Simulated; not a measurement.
Isomers of C3H7F, B3LYP-D3(BJ)/def2-TZVP minima from an xTB search, which can miss the lowest.
Isomer 1, SMILES CC(C)F (charge 0, multiplicity 1):
```xyz
11

C      1.22964     0.15748    -0.37123
C      0.07032    -0.29785     0.48784
C     -1.28354     0.16479    -0.00444
F      0.06934    -1.70823     0.50928
H      1.09333    -0.17591    -1.40157
H      1.29822     1.24705    -0.36589
H      2.16821    -0.24914     0.00583
H      0.22275     0.01240     1.52593
H     -2.07749    -0.23606     0.62595
H     -1.44957    -0.16930    -1.03019
H     -1.34121     1.25477     0.01849
```
Isomer 2, SMILES CCCF (charge 0, multiplicity 1):
```xyz
11

C     -1.2942    -0.1905    -0.0744
C      0.0011     0.5818     0.1682
C      1.2178    -0.2859    -0.0643
F      2.3878     0.4451     0.1634
H     -2.1638     0.4446     0.0961
H     -1.3757    -1.0506     0.5942
H     -1.3504    -0.5606    -1.1007
H      0.0307     0.9607     1.1928
H      0.0561     1.4484    -0.4953
H      1.2330    -1.1429     0.6146
H      1.2577    -0.6501    -1.0945
```

Frozen-core correlation. MP2 and its Hartree–Fock in cc-pVQZ are density fitted.

The values were computed with an electronic-structure code. Values without a source in brackets are computed.

The energy of isomer 2 above isomer 1 is E(isomer 2) − E(isomer 1). Total energies (hartree):

```tsv
level	isomer 2	isomer 1
HF/cc-pVTZ	-217.1969730	-217.2033751
MP2/cc-pVTZ	-217.9779660	-217.9851650
HF/cc-pVQZ	-217.2130425	-217.2193612
MP2/cc-pVQZ	-218.0505429	-218.0578312
CCSD(T)/cc-pVTZ	-218.0432451	-218.0503807
```

Task: Work out the energy of isomer 2 above isomer 1 at the basis-set limit: extrapolate the MP2 correlation part as X⁻³, take Hartree–Fock from the larger set, and add the CCSD(T) − MP2 difference of cc-pVTZ.

Result: 
1. Differences (1 hartree = 627.509 kcal/mol): HF/cc-pVTZ 4.017; MP2/cc-pVTZ 4.517; HF/cc-pVQZ 3.965; MP2/cc-pVQZ 4.573; CCSD(T)/cc-pVTZ 4.478.
2. Correlation parts, MP2 less HF: 0.500 in cc-pVTZ (X = 3), 0.608 in cc-pVQZ (X = 4).
3. Limit (4³·(0.608) − 3³·(0.500))/(4³ − 3³) = 0.688; with HF/cc-pVQZ it gives 4.653.
4. CCSD(T) less MP2 in cc-pVTZ: -0.040.
Result: 4.61 kcal/mol, against 4.52 at MP2/cc-pVTZ. It is an estimate of this method's limit, not of the exact value.
